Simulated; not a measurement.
Related cells compared by their volume per atom.

Cell A: B (R-3m), 12 atoms in the cell, k-point mesh 8×8×8 on the run's own vectors.
```xyz
12
Lattice="-2.4492 4.2421 0.0000 -4.8984 0.0000 0.0000 -2.4492 1.4140 4.1819" Properties=species:S:1:pos:R:3 pbc="T T T"
B     -2.4492     3.2347     1.3607
B     -7.3475     2.4214     2.8212
B     -0.8724     0.5037     1.3607
B     -8.9243     5.1524     2.8212
B     -4.0259     0.5037     1.3607
B     -5.7708     5.1524     2.8212
B     -4.8984     3.9864     3.8779
B     -4.8984     1.6697     0.3040
B     -3.8952     2.2489     3.8779
B     -5.9015     3.4072     0.3040
B     -5.9015     2.2489     3.8779
B     -3.8952     3.4072     0.3040
```

Cell B: B (Pnnm), 28 atoms in the cell; this is a cell whose start was taken from, or built on, an entry of a structure database, and that this text hasn't matched to a measured one, k-point mesh 7×6×5 on the run's own vectors.
```
B
1.0
    5.04019     0.00000     0.00000
    0.00000     5.60767     0.00000
    0.00000     0.00000     6.92354
B
28
Direct
  0.65280   0.90736   0.29100
  0.34720   0.09264   0.70900
  0.34720   0.09264   0.29100
  0.65280   0.90736   0.70900
  0.15280   0.59264   0.20900
  0.84720   0.40736   0.79100
  0.84720   0.40736   0.20900
  0.15280   0.59264   0.79100
  0.14793   0.77126   0.00000
  0.85207   0.22874   0.00000
  0.64793   0.72874   0.50000
  0.35207   0.27126   0.50000
  0.83565   0.99189   0.50000
  0.16435   0.00811   0.50000
  0.33565   0.50811   0.00000
  0.66435   0.49189   0.00000
  0.33938   0.78110   0.37436
  0.66062   0.21890   0.62564
  0.66062   0.21890   0.37436
  0.33938   0.78110   0.62564
  0.83938   0.71890   0.12564
  0.16062   0.28110   0.87436
  0.16062   0.28110   0.12564
  0.83938   0.71890   0.87436
  0.17015   0.52070   0.50000
  0.82985   0.47930   0.50000
  0.67015   0.97930   0.00000
  0.32985   0.02070   0.00000
```

Plane-wave PAW calculations with the program, its PAW set soft_1. Each column's cells are at rest at that level. No structure search was made; lower ones may exist. Larger cells are relaxed from a start prepared with the learned potential CHGNet, on a coarser mesh till forces fall under 0.03 eV/Å, which some starts already meet. The meshes named are those of the closing points.

Values (Å³):

| cell | PBE | r2SCAN (own geometry) |
|---|---|---|
| A | 7.24 | 7.22 |
| B | 6.99 | 6.98 |

With PBE the value of A exceeds that of B by 0.25 Å³. With r2SCAN (own geometry) the value of A exceeds that of B by 0.24 Å³.
